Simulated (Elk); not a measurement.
# Rb2NiO2: moments or none, part 3 of 3

Aim: find out whether Rb2NiO2 carries moments when they start parallel, and what they gain.

Elk 11.2.3 (patched build); PBE with U = 6.90 eV, J = 0.90 eV on Ni d; all-electron APW+lo, Dirac cores, scalar-relativistic bands.

So far. Step 3 (Run 2 (no spin polarisation)): It lies 2041 meV a seeded atom over the first start. Step 4 (An attempt with other settings): The block reads Hartree, so these values are 27 times too large.

### Step 6. Spin–orbit coupling

Level of this step: PBE with U = 6.90 eV, J = 0.90 eV on Ni d; all-electron APW+lo, Dirac cores, scalar-relativistic bands with second-variational spin-orbit coupling (Elk).

Orbital moments arise only with spin–orbit coupling, and measured moments hold them.

The run goes on from the saved lowest state, with the moments along the z axis of the cell.

elk.in reads:

```
tasks
  1
  15

xctype
  20

rgkmax
  7.0

nempty
  12

swidth
  0.003

reducebf
  0.6

epsengy
  1e-05

maxscl
  100

lmaxi
  3

spinpol
  .true.

spinorb
  .true.

cmagz
  .true.

sppath
  './'

avec
  -3.93629951760 3.93629951760 12.42116981717
  3.93629951760 -3.93629951760 12.42116981717
  3.93629951760 3.93629951760 -12.42116981717

atoms
  3
  'Rb.in'
  2
  0.3451000000 0.3451000000 0.0000000000   0.000000 0.000000 0.000000
  0.6549000000 0.6549000000 0.0000000000   0.000000 0.000000 0.000000
  'Ni.in'
  1
  0.0000000000 0.0000000000 0.0000000000   0.000000 0.000000 -0.000300
  'O.in'
  2
  0.1273000000 0.1273000000 0.0000000000   0.000000 0.000000 0.000000
  0.8727000000 0.8727000000 0.0000000000   0.000000 0.000000 0.000000

ngridk
  6 6 6

dft+u
  1 1
  2 2 0.253570 0.033074
```

Command:

```bash
$ OMP_NUM_THREADS=2 elk
```

Numbers of over 12 decimals in the logs are rounded to 6 here.

The log of the run:

```text
Warning(gndstate): core states of species 2 leak from the muffin-tin :   0.7167277879E-02
Warning(gndstate): forces or DFT+U at lmaxo under 8 : 6
  [figures from our tests cut]: type lmaxo 8 and lmaxapw 10
Warning(chksvso): spin-orbit splittings by the second variation are low [figures from our tests cut]: local-orbitals by j (lorbdm 7 and 8, zora) mend levels alone

--- INFO.OUT ---
┌─────────────────────────┐
│ Elk code version 11.2.3 │
└─────────────────────────┘

All units are atomic (Hartree, Bohr, etc.)

┌──────────────────────────────────────────┐
│ Ground-state run resuming from STATE.OUT │
└──────────────────────────────────────────┘

Lattice vectors :
  -3.936299518       3.936299518       12.42116982
   3.936299518      -3.936299518       12.42116982
   3.936299518       3.936299518      -12.42116982

Species : 1 (Rb)
 parameters loaded from : Rb.in
 name : rubidium
 nuclear charge    :   -37.00000000
 electronic charge :    37.00000000
 atomic mass :    155798.2686
 muffin-tin radius :    2.600000000
 number of radial points in muffin-tin :   1193
 inner part over the whole radius :   0.9947532429E-02
 number on inner part of muffin-tin    :    847
 approximate nuclear radius :   0.7999050501E-04
 number of mesh points to nuclear radius :    413
 atomic positions (lattice), magnetic fields (Cartesian) :
  1 :   0.34510000  0.34510000  0.00000000    0.00000000  0.00000000  0.00000000
  2 :  -0.34510000 -0.34510000  0.00000000    0.00000000  0.00000000  0.00000000

Species : 2 (Ni)
 parameters loaded from : Ni.in
 name : nickel
 nuclear charge    :   -28.00000000
 electronic charge :    28.00000000
 atomic mass :    106991.5231
 muffin-tin radius :    1.778531335
 number of radial points in muffin-tin :    993
 inner part over the whole radius :   0.9897513565E-02
 number on inner part of muffin-tin    :    695
 approximate nuclear radius :   0.7325707712E-04
 number of mesh points to nuclear radius :    341
 atomic positions (lattice), magnetic fields (Cartesian) :
  1 :   0.00000000  0.00000000  0.00000000    0.00000000  0.00000000  0.00000000

Species : 3 (O)
 parameters loaded from : O.in
 name : oxygen
 nuclear charge    :   -8.000000000
 electronic charge :    8.000000000
 atomic mass :    29165.12205
 muffin-tin radius :    1.333898501
 number of radial points in muffin-tin :    593
 inner part over the whole radius :   0.9918826141E-02
 number on inner part of muffin-tin    :    404
 approximate nuclear radius :   0.5115538663E-04
 number of mesh points to nuclear radius :    176
 atomic positions (lattice), magnetic fields (Cartesian) :
  1 :   0.12730000  0.12730000  0.00000000    0.00000000  0.00000000  0.00000000
  2 :  -0.12730000 -0.12730000  0.00000000    0.00000000  0.00000000  0.00000000

Total number of atoms per unit cell :    5
Total muffin-tin volume :    190.6928951
 ratio of muffin-tin to unit cell volume :   0.2477055559

Spin treatment :
 spin-polarised
 spin-orbit coupling
 global magnetic field (Cartesian) :    0.000000000       0.000000000       0.000000000
 collinear magnetisation in z-direction

Number of Bravais lattice symmetries :   16
Number of crystal symmetries         :    8
Crystal has inversion symmetry
Real symmetric eigensolver will be used

k-point grid :      6     6     6
k-point offset :    0.000000000       0.000000000       0.000000000
k-point set is reduced with full crystal symmetry group
Total number of k-points :       36

Muffin-tin radius times maximum |G+k| :    7.000000000
 using average radius
Maximum |G+k| for APW functions       :    3.628323522
Maximum (1/2)|G+k|²                   :    6.582365789
Maximum |G| for potential and density :    12.00000000
Constant for pseudocharge density :    8
 order of it for each species :   15  15  13
 order of it for pair densities of each species (exact exchange by exxq0 0: 15) :   15   8   4
Radial integration step length :    1

G-vector grid sizes :     54    54    54
Number of G-vectors :    22371

Maximum angular momentum used for
 APW functions            :    8
 outer part of muffin-tin :    6
 inner part of muffin-tin :    3

Number of empty states         :     60
Total number of valence states :    168
Total number of core states    :     72

Third-order local-orbitals added for an l without core states : T
Total number of local-orbitals :     54

Exchange-correlation functional :     20     0     0
 Perdew-Burke-Ernzerhof, Phys. Rev. Lett. 77, 3865 (1996)
 gradient requirement :    1
 generalised gradient approximation (GGA)

DFT+U calculation
 fully localised limit (FLL)
 see Phys. Rev. B 52, R5467 (1995)
 species : 2 (Ni), l = 2, U =   0.25357000, J =   0.03307400

Smearing type :    3
 Fermi-Dirac
Smearing width :   0.3000000000E-02
Effective electronic temperature (K) :    947.3250744

Mixing type :    3
 Broyden mixing, J. Phys. A: Math. Gen. 17, L317 (1984)

Potential read in from STATE.OUT

┌──────────────────────────────┐
│ Self-consistent loop started │
└──────────────────────────────┘

[... earlier loops left out ...]

┌──────────────────┐
│ Loop number : 23 │
└──────────────────┘

Energies :
 Fermi                       :     0.140663
 sum of occupied eigenvalues :     -4450.4644633256
 electron kinetic            :      7827.5952697047
 core electron kinetic       :      7560.0095387406
 Coulomb                     :     -15179.900937414
 Coulomb potential           :     -11910.669916869
 nuclear-nuclear             :     -863.65001278301
 electron-nuclear            :     -16735.012265105
 Hartree                     :      2418.7613404735
 Madelung                    :     -9224.5659789796
 xc potential                :     -367.30378764262
 xc effective B-field        :    -0.86028956549677E-01
 external B-field            :      0.000000
 exchange                    :     -276.94976245388
 correlation                 :     -5.503077
 DFT+U                       :     0.672180
 electron entropic           :    -0.41048271594203E-09
 total energy                :     -7634.0863276068
 (external B-field energy excluded from total)

Density of states at Fermi energy :   0.2208197484E-05
 (states/Hartree/unit cell)

Estimated indirect band gap :   0.1099789541
 from k-point 1 to k-point 1
Estimated direct band gap   :   0.1099789541
 at k-point 1

Charges :
 core                        :    72.00000000
 valence                     :    46.00000000
 interstitial                :    9.131552000
 muffin-tins (core leakage)
  species : 1 (Rb)
   atom 1                    :    35.42732708     (  0.9297764111E-04)
   atom 2                    :    35.42732708     (  0.9297764111E-04)
  species : 2 (Ni)
   atom 1                    :    25.68055552     (  0.7167277879E-02)
  species : 3 (O)
   atom 1                    :    6.166619163     (  0.2509007645E-05)
   atom 2                    :    6.166619163     (  0.2509007645E-05)
 total in muffin-tins        :    108.8684480
 total calculated charge     :    117.9925272
 total charge                :    118.0000000
 error                       :   0.7472829657E-02

Moments :
 interstitial                :   0.1540391231
 muffin-tins
  species : 1 (Rb)
   atom 1                    :   0.2833820701E-02
   atom 2                    :   0.2833820701E-02
  species : 2 (Ni)
   atom 1                    :    1.483020806
  species : 3 (O)
   atom 1                    :   0.1726815913
   atom 2                    :   0.1726815913
 total in muffin-tins        :    1.834051630
 total moment                :    1.988090753

┌──────────────────────────────┐
│ Self-consistent loop stopped │
└──────────────────────────────┘

Warning : core states of species 2 leak from the muffin-tin :   0.7167277879E-02

Warning : forces or DFT+U at lmaxo under 8 : 6

Wrote STATE.OUT
```

Run time: 14 min. Hardware: 2 threads of Arm Neoverse V2, shared host; peak memory 0.33 GiB.

Spin moment in the muffin-tin sphere by atom:

```tsv
atom	spin moment in the muffin-tin sphere (μB)
Rb1	0.00
Rb2	0.00
Ni3	1.48
O4	0.17
O5	0.17
```

This step gave:

* density of states at the Fermi level: 8.11e-8 states/eV/cell
* moment between the spheres: 0.1540 μB
* magnetization: 1.988 μB
* final state: ferromagnetic

Orbital moment <L> in the sphere by atom:

```tsv
atom	x (μB)	y (μB)	z (μB)	size
Rb1	0.0000	0.0000	0.0001	0.0001
Rb2	0.0000	0.0000	0.0001	0.0001
Ni3	0.0000	0.0000	0.0135	0.0135
O4	0.0000	0.0000	-0.0025	0.0025
O5	0.0000	0.0000	-0.0025	0.0025
```

### Step 7. What came out

```json
{
 "lower run": "with moments",
 "largest site moment": "1.49 μB",
 "run without spin seeds, over the lowest": "2041 meV a seeded atom",
 "with spin–orbit coupling: largest spin moment and its orbital moment": "1.48 and 0.0135 μB"
}
```

The crystal holds moments, up to 1.49 μB, and gains 2041 meV a seeded atom by them. Under a U a spinless open shell is left with part-filled orbitals, which the U penalises, so its energy is no clean measure of what the moments gain. The orbital moment is almost quenched. No antiferromagnetic order was tried, so the session says nothing on how the moments order. With a GGA and lmaxo under 10 this build's totals carry angular errors that reach some ten meV an atom in oxides, so smaller differences are in doubt. A linearisation energy was not found in some loops, which can move the energies.

[Logs and program files are shortened in this print: banners, set-up blocks, solver, clock and traceback lines can be left out without a mark of their own.]

[Logs are printed without paths, hosts, clocks, repeated set-up lines and the standing remarks that a program may print on its own settings, such as how far it seeks lower states.]

[Hosts, paths, dates, database ids (printed as entryN), source tags and the programs' standing remarks are cut or masked in the printed files.]

[Where a cell is said to come from a database of computed structures, the database is the Materials Project.]
